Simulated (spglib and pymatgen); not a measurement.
```cif
data_Cd104K8
_chemical_formula_sum 'K8 Cd104'
_space_group_name_H-M_alt 'Fm-3c'
_space_group_IT_number 226
_space_group_name_Hall '-F 4a 2 3'
_cell_length_a 13.86562
_cell_length_b 13.86562
_cell_length_c 13.86562
_cell_angle_alpha 90.000
_cell_angle_beta 90.000
_cell_angle_gamma 90.000
loop_
_atom_site_label
_atom_site_type_symbol
_atom_site_symmetry_multiplicity
_atom_site_Wyckoff_symbol
_atom_site_fract_x
_atom_site_fract_y
_atom_site_fract_z
_atom_site_occupancy
K1 K 8 a 0.25000 0.25000 0.25000 1
Cd1 Cd 96 i 0.00000 0.18037 0.12100 1
Cd2 Cd 8 b 0.00000 0.00000 0.00000 1
```

**Question.** What layers does a cut along (001) meet, and what is the surface unit cell?

**Answer.** Surface mesh 9.804 Å × 9.804 Å, angle 90.0°, area 96.13 Å². The stacking repeats (up to a lateral shift) every 6.933 Å. Layers (atoms within 0.1 Å grouped), per mesh:

```csv
layer,height (Å),atoms,gap to next (Å)
1,0.00,Cd10,1.68
2,1.68,Cd4,0.82
3,2.50,Cd4,0.97
4,3.47,K2,0.97
5,4.43,Cd4,0.82
6,5.26,Cd4,1.68
```

Structure: Materials Project mp-397, relaxed with DFT. Analysis: spglib and pymatgen, 0.01 Å.
